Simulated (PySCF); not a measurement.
PySCF input for Si(H)2(Cl)(OH) (ClH3OSi), SMILES O[SiH2]Cl, TDA-CAM-B3LYP/def2-SVPD. Geometry: r2SCAN-D4/def2-TZVP. Other conformers were not sampled.

```python
import numpy as np
from pyscf import gto, scf, dft, tdscf

mol = gto.M(
    atom='''
    Si   -0.06791915   -0.73102754   -0.17460235
    O     1.52719240   -0.71804708   -0.53103278
    Cl   -0.72204422    1.13040996    0.41182561
    H    -0.75989640   -1.10408777   -1.42014643
    H    -0.38112330   -1.64515467    0.94654679
    H     2.14910054   -0.48896486    0.16525961
    ''',
    basis='def2-SVPD',
    charge=0,
    spin=0,
    max_memory=1600,
    verbose=4,
)
mf = dft.RKS(mol, xc='cam-b3lyp').density_fit(auxbasis='def2-universal-jkfit')
mf.grids.level = 3
mf.conv_tol = 1e-9
mf.max_cycle = 100
mf.kernel()
mf.grids = dft.Grids(mol).set(level=1).build(with_non0tab=True)  # coarser grid for the response kernel
td = tdscf.TDA(mf)
td.singlet = True
td.nstates = 10
td.conv_tol = 1e-4
td.kernel(x0=td.get_init_guess(mf, 15))
td.analyze()
tt = tdscf.TDA(mf)
tt.singlet = False
tt.nstates = 4
tt.conv_tol = 1e-4
tt.kernel(x0=tt.get_init_guess(mf, 9))
tt.analyze(verbose=3)
```

It prints:

```
PySCF version 2.14.0

[INPUT] verbose = 4
[INPUT] num. atoms = 6
[INPUT] num. electrons = 42
[INPUT] charge = 0
[INPUT] spin (= nelec alpha-beta = 2S) = 0
[INPUT] symmetry False subgroup None
[INPUT] Mole.unit = angstrom
[INPUT] Symbol           X                Y                Z      unit          X                Y                Z       unit  Magmom
[INPUT]  1 Si    -0.067919150000  -0.731027540000  -0.174602350000 AA   -0.128348592113  -1.381441840115  -0.329950622205 Bohr   0.0
[INPUT]  2 O      1.527192400000  -0.718047080000  -0.531032780000 AA    2.885975375517  -1.356912325744  -1.003506517366 Bohr   0.0
[INPUT]  3 Cl    -0.722044220000   1.130409960000   0.411825610000 AA   -1.364465825625   2.136165232881   0.778237613982 Bohr   0.0
[INPUT]  4 H     -0.759896400000  -1.104087770000  -1.420146430000 AA   -1.435996079043  -2.086423502782  -2.683687809479 Bohr   0.0
[INPUT]  5 H     -0.381123300000  -1.645154670000   0.946546790000 AA   -0.720218656690  -3.108891758849   1.788714197186 Bohr   0.0
[INPUT]  6 H      2.149100540000  -0.488964860000   0.165259610000 AA    4.061211434755  -0.924009669936   0.312295402352 Bohr   0.0

nuclear repulsion = 151.580209575404
number of shells = 42
number of NR pGTOs = 150
number of NR cGTOs = 98
basis = def2-SVPD
ecp = {}


******** <class 'pyscf.df.df_jk.DFRKS'> ********
method = DFRKS
initial guess = minao
damping factor = 0
level_shift factor = 0
DIIS = <class 'pyscf.scf.diis.CDIIS'>
diis_start_cycle = 1
diis_space = 8
diis_damp = 0
SCF conv_tol = 1e-09
SCF conv_tol_grad = None
SCF max_cycles = 100
direct_scf = False
XC library pyscf.dft.libxc version 7.1.2
    S. Lehtola, C. Steigemann, M. J. T. Oliveira, and M. A. L. Marques,  SoftwareX 7, 1–5 (2018)
XC functionals = cam-b3lyp
    T. Yanai, D. P. Tew, and N. C. Handy,  Chem. Phys. Lett. 393, 51 (2004)
radial grids:
    Treutler-Ahlrichs [JCP 102, 346 (1995); DOI:10.1063/1.469408] (M4) radial grids

becke partition: Becke, JCP 88, 2547 (1988); DOI:10.1063/1.454033
pruning grids: <function nwchem_prune>
grids dens level: 3
symmetrized grids: False
atomic radii adjust function: <function treutler_atomic_radii_adjust>
small_rho_cutoff = 0
Set gradient conv threshold to 3.16228e-05
Initial guess from minao.
tot grids = 81568
******** <class 'pyscf.df.df.DF'> ********
auxbasis = def2-universal-jkfit
Create RSH-DF object <pyscf.df.df.DF object> for omega=0.33
******** <class 'pyscf.df.df.DF'> ********
auxbasis = auxmol.basis = def2-universal-jkfit
init E= -826.599620329345
  HOMO = -0.359752723506112  LUMO = -0.0137850324209619  gap/eV = 9.41426
cycle= 1 E= -826.433677300515  delta_E= 0.166  |g|= 0.665  |ddm|= 2.51
  HOMO = -0.296082158789452  LUMO = 0.0222157389326343  gap/eV = 8.66133
cycle= 2 E= -826.37767898172  delta_E= 0.056  |g|= 0.882  |ddm|= 1.32
  HOMO = -0.375346625047043  LUMO = 0.0170821045256098  gap/eV = 10.67853
cycle= 3 E= -826.522556975816  delta_E= -0.145  |g|= 0.0633  |ddm|= 0.686
  HOMO = -0.380681585045408  LUMO = 0.0230603576490735  gap/eV = 10.98638
cycle= 4 E= -826.523428058262  delta_E= -0.000871  |g|= 0.021  |ddm|= 0.102
  HOMO = -0.379585093297497  LUMO = 0.0228817552565093  gap/eV = 10.95168
cycle= 5 E= -826.523544706894  delta_E= -0.000117  |g|= 0.00255  |ddm|= 0.0317
  HOMO = -0.379702576441911  LUMO = 0.0227398300978243  gap/eV = 10.95102
cycle= 6 E= -826.523546739297  delta_E= -2.03e-06  |g|= 0.000458  |ddm|= 0.00567
  HOMO = -0.379694137114276  LUMO = 0.0227241606821464  gap/eV = 10.95036
cycle= 7 E= -826.52354682957  delta_E= -9.03e-08  |g|= 9.16e-05  |ddm|= 0.00119
  HOMO = -0.37969144807075  LUMO = 0.0227225326247429  gap/eV = 10.95024
cycle= 8 E= -826.523546833177  delta_E= -3.61e-09  |g|= 2.63e-05  |ddm|= 0.000176
  HOMO = -0.379693852526851  LUMO = 0.0227236422518091  gap/eV = 10.95034
cycle= 9 E= -826.523546833533  delta_E= -3.56e-10  |g|= 4.43e-06  |ddm|= 5.39e-05
  HOMO = -0.379693348242431  LUMO = 0.0227234898606232  gap/eV = 10.95032
Extra cycle  E= -826.523546833545  delta_E= -1.14e-11  |g|= 2.84e-06  |ddm|= 1.06e-05
converged SCF energy = -826.523546833545
tot grids = 25328


******** <class 'pyscf.tdscf.rks.TDA'> for <class 'pyscf.df.df_jk.DFRKS'> ********
nstates = 10 singlet
deg_eia_thresh = 1.000e-03
wfnsym = None
conv_tol = 0.0001
eigh lindep = 1e-12
eigh level_shift = 0
eigh max_cycle = 100


Excitation energies (eV)
[7.6860602  8.0287922  8.19449923 8.55632633 8.63496578 8.70534511
 9.10774372 9.16481133 9.3263772  9.46457502]

** Singlet excitation energies and oscillator strengths **
Excited State   1:      7.68606 eV    161.31 nm  f=0.0025
      19 -> 22       -0.18005
      21 -> 22        0.63488
      21 -> 24       -0.10180
      21 -> 25       -0.16667
Excited State   2:      8.02879 eV    154.42 nm  f=0.0180
      19 -> 22       -0.15144
      20 -> 22        0.12337
      21 -> 23        0.64957
      21 -> 24       -0.10092
Excited State   3:      8.19450 eV    151.30 nm  f=0.0353
      19 -> 22        0.37459
      20 -> 22       -0.48828
      20 -> 23        0.10116
      21 -> 22        0.14539
      21 -> 23        0.17294
Excited State   4:      8.55633 eV    144.90 nm  f=0.0500
      19 -> 22        0.49199
      19 -> 23       -0.15342
      20 -> 22        0.37422
      20 -> 23       -0.16664
Excited State   5:      8.63497 eV    143.58 nm  f=0.0248
      20 -> 22        0.15938
      20 -> 23        0.62001
      20 -> 24       -0.11163
      21 -> 24        0.12622
Excited State   6:      8.70535 eV    142.42 nm  f=0.0172
      20 -> 23        0.13102
      21 -> 22       -0.13071
      21 -> 24       -0.64230
      21 -> 26        0.11331
Excited State   7:      9.10774 eV    136.13 nm  f=0.0108
      16 -> 22        0.13061
      18 -> 22        0.56686
      19 -> 23        0.22244
      20 -> 22        0.14078
      20 -> 25       -0.14954
Excited State   8:      9.16481 eV    135.28 nm  f=0.0828
      18 -> 22       -0.26944
      18 -> 23       -0.15877
      19 -> 23        0.52093
      20 -> 24        0.15710
      21 -> 25       -0.20442
Excited State   9:      9.32638 eV    132.94 nm  f=0.0196
      18 -> 23       -0.16221
      20 -> 24       -0.60813
      20 -> 26        0.11172
      21 -> 25       -0.14344
Excited State  10:      9.46458 eV    131.00 nm  f=0.0733
      19 -> 23        0.18533
      19 -> 25       -0.10905
      21 -> 22        0.16767
      21 -> 25        0.57542
      21 -> 26       -0.13440

** Transition electric dipole moments (AU) **
state          X           Y           Z        Dip. S.      Osc.
  1        -0.0388     -0.1083     -0.0036      0.0132      0.0025
  2        -0.0318      0.0643     -0.2935      0.0913      0.0180
  3        -0.2837      0.3047     -0.0490      0.1757      0.0353
  4         0.4716      0.1150     -0.0521      0.2383      0.0500
  5        -0.2058     -0.2632     -0.0756      0.1173      0.0248
  6        -0.0817     -0.1957      0.1891      0.0807      0.0172
  7         0.0899      0.0044     -0.2009      0.0485      0.0108
  8         0.2250     -0.3618     -0.4329      0.3689      0.0828
  9        -0.2503     -0.0246     -0.1504      0.0858      0.0196
 10         0.2136     -0.1483      0.4986      0.3162      0.0733

** Transition velocity dipole moments (imaginary part, AU) **
state          X           Y           Z        Dip. S.      Osc.
  1        -0.0073     -0.0309      0.0080      0.0011      0.0025
  2        -0.0065      0.0242     -0.1026      0.0112      0.0252
  3        -0.0841      0.0821     -0.0210      0.0143      0.0316
  4         0.1352      0.0566     -0.0159      0.0217      0.0461
  5        -0.0786     -0.0583     -0.0203      0.0100      0.0210
  6        -0.0214     -0.0623      0.0825      0.0111      0.0232
  7         0.0117      0.0153     -0.0500      0.0029      0.0057
  8         0.0490     -0.1095     -0.1379      0.0334      0.0662
  9        -0.0496      0.0163     -0.0443      0.0047      0.0091
 10         0.0553     -0.0406      0.1419      0.0248      0.0476

** Transition magnetic dipole moments (imaginary part, AU) **
state          X           Y           Z
  1        -0.6606      0.9064      0.6676
  2         1.1930      0.4556      0.2025
  3         0.0503      0.3116     -0.6073
  4        -0.1468     -0.2982     -0.1285
  5        -0.1962     -0.0660     -0.3506
  6         0.6470      0.5000     -0.0274
  7        -0.3627      0.9182     -0.5569
  8        -0.6073     -0.1952     -0.1237
  9        -0.5123      0.2759     -0.6435
 10         0.6336     -0.3603     -0.6416


******** <class 'pyscf.tdscf.rks.TDA'> for <class 'pyscf.df.df_jk.DFRKS'> ********
nstates = 4 triplet
deg_eia_thresh = 1.000e-03
wfnsym = None
conv_tol = 0.0001
eigh lindep = 1e-12
eigh level_shift = 0
eigh max_cycle = 100


Excitation energies (eV)
[7.33892835 7.57294866 7.79890539 8.09088202]

** Triplet excitation energies and oscillator strengths **
Excited State   1:      7.33893 eV    168.94 nm  f=0.0000
Excited State   2:      7.57295 eV    163.72 nm  f=0.0000
Excited State   3:      7.79891 eV    158.98 nm  f=0.0000
Excited State   4:      8.09088 eV    153.24 nm  f=0.0000
```

The calculation finished and met its thresholds.
